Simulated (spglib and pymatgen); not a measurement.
Space group Pnma (No. 62); a = 7.2988 Å, b = 8.8405 Å, c = 6.2061 Å, α = β = γ = 90.00°

| atom | site | symmetry | x | y | z |
|---|---|---|---|---|---|
| Tm | 4c | .m. | 0.0402 | 0.2500 | 0.6261 |
| Tm | 8d | 1 | 0.1734 | 0.0623 | 0.1680 |
| Os | 4c | .m. | 0.3827 | 0.2500 | 0.4649 |

The cell is strained by +3 % along [010]; perpendicular directions and fractional coordinates are kept.

Question: Give the symmetry of the changed crystal and its independent sites.

Answer: Orthorhombic, point group mmm (order 8, from 8), Pearson symbol oP16. (No energy is implied.) Sites in one of the equivalent settings:

Space group Pnma (No. 62); a = 7.299 Å, b = 9.106 Å, c = 6.206 Å, α = 90.00°, β = 90.00°, γ = 90.00°

```
atom  site  symmetry       x       y       z
----  ----  --------  ------  ------  ------
Tm      4c       .m.  0.0402  0.2500  0.6261
Tm      8d         1  0.1734  0.0623  0.1680
Os      4c       .m.  0.3827  0.2500  0.4649
```

The structure is the DFT-relaxed one (GGA, GGA+U or r2SCAN) of Materials Project entry mp-1207975. Worked out with spglib and pymatgen to 0.01 Å.
